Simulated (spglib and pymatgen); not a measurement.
Space group Cmcm (No. 63); a = 6.1311 Å, b = 9.1585 Å, c = 11.3392 Å, α = β = γ = 90.00°

```json
[
 {"atom": "K", "site": "8f", "symmetry": "m..", "x": "0.0000", "y": "0.6477", "z": "0.0667"},
 {"atom": "K", "site": "4c", "symmetry": "m2m", "x": "0.0000", "y": "0.2865", "z": "0.2500"},
 {"atom": "Pd", "site": "4c", "symmetry": "m2m", "x": "0.0000", "y": "0.0779", "z": "0.7500"},
 {"atom": "Pd", "site": "4a", "symmetry": "2/m..", "x": "0.0000", "y": "0.0000", "z": "0.0000"},
 {"atom": "O", "site": "16h", "symmetry": "1", "x": "0.2878", "y": "0.4172", "z": "0.1151"}
]
```

Problem. List all atoms of the conventional cell.

Solution. 36 atoms, in fractional coordinates:

```csv
atom,x,y,z
K,0.0000,0.3523,0.5667
K,0.0000,0.3523,0.9333
K,0.0000,0.6477,0.0667
K,0.0000,0.6477,0.4333
K,0.5000,0.1477,0.0667
K,0.5000,0.1477,0.4333
K,0.5000,0.8523,0.5667
K,0.5000,0.8523,0.9333
K,0.0000,0.2865,0.2500
K,0.0000,0.7135,0.7500
K,0.5000,0.2135,0.7500
K,0.5000,0.7865,0.2500
Pd,0.0000,0.0779,0.7500
Pd,0.0000,0.9221,0.2500
Pd,0.5000,0.4221,0.2500
Pd,0.5000,0.5779,0.7500
Pd,0.0000,0.0000,0.0000
Pd,0.0000,0.0000,0.5000
Pd,0.5000,0.5000,0.0000
Pd,0.5000,0.5000,0.5000
O,0.2122,0.0828,0.6151
O,0.2122,0.0828,0.8849
O,0.2122,0.9172,0.1151
O,0.2122,0.9172,0.3849
O,0.2878,0.4172,0.1151
O,0.2878,0.4172,0.3849
O,0.2878,0.5828,0.6151
O,0.2878,0.5828,0.8849
O,0.7122,0.4172,0.1151
O,0.7122,0.4172,0.3849
O,0.7122,0.5828,0.6151
O,0.7122,0.5828,0.8849
O,0.7878,0.0828,0.6151
O,0.7878,0.0828,0.8849
O,0.7878,0.9172,0.1151
O,0.7878,0.9172,0.3849
```

Structure: Materials Project mp-560563, relaxed with DFT. Analysis: spglib and pymatgen, 0.01 Å.
